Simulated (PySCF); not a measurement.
Gas-phase reaction: 2 AlI3 + Br2 = 3 I2 + 2 AlBr

Method: PySCF energies (xtb for GFN2) plus ideal-gas RRHO corrections (1 bar). The comparison is the NASA 1993 polynomial table, which mixes measured and estimated data. After a fit of one offset per element over all species, the range-separated, M06-2X, PBE0/def2-QZVP and CCSD(T)/def2-TZVPP enthalpies, where run, lie to one side of the table for I2 (+16 kJ/mol), AlBr (-34 kJ/mol): a fault of the table's entry, another state or a shared error of the levels is possible; this was not checked at source. † marks an energy on the PBE0/def2-TZVP geometry and frequencies; other levels use their own. CCSD(T) freezes the core. All species are closed-shell singlets. I: scalar-relativistic def2 core potential, no spin-orbit coupling. Br: all electrons, no relativistic terms. CCSD(T) isn't extrapolated to the basis-set limit; its ΔH°(298 K) is 581.0 kJ in def2-SVP and 597.4 kJ in def2-TZVPP. The harmonic model lacks anharmonicity and excited electronic states, which grow with temperature; levels with a mode under 35 cm⁻¹ are left out. Soft modes under 120 cm⁻¹ make the harmonic entropy rough for AlI3. The table's entry may be an old estimate for AlI3, AlBr (not checked at source).

| level | ΔH°(298 K), kJ | minus table | ΔG°(1600 K), kJ |
|---|---|---|---|
| table | 574.8 | - | 161.4 |
| CCSD(T)/def2-TZVPP† | 597.4 | 22.6 | 189.3 |
| GFN2-xTB | 770.9 | 196.1 | 368.3 |
| PBE/def2-TZVP† | 537.8 | -37.0 | 129.7 |
| LDA/def2-TZVP† | 594.5 | 19.7 | 186.4 |
| ωB97M-V/def2-TZVP† | 559.4 | -15.4 | 151.3 |
